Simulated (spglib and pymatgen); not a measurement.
AgAuCl4: one structure

Space group C2/c (No. 15); a = 12.7669 Å, b = 4.1479 Å, c = 13.1630 Å, α = γ = 90.00°, β = 117.51°

```csv
atom,site,symmetry,x,y,z
Ag,4e,2,0.0000,0.4951,0.2500
Au,4a,-1,0.0000,0.0000,0.0000
Cl,8f,1,0.3849,0.4573,0.0924
Cl,8f,1,0.1332,0.3120,0.1489
```

Treat the ions as point charges Ag +1, Au +3, Cl -1: what are the Madelung potentials and the lattice sum per formula unit?

Ewald energy -57.35 eV per AgAuCl4 (-5533 kJ/mol). Potentials: Ag (4e) -8.94 V, Au (4a) -21.91 V, Cl (8f at 0.385, 0.457, 0.092) 9.95 V, Cl (8f at 0.133, 0.312, 0.149) 10.07 V (zero of potential: the cell average). This is the point-charge term alone, without repulsion, polarisation or covalency.

Coordinates from mp-570340 of the Materials Project (computed, not measured). (spglib and pymatgen; tolerance 0.01 Å.)
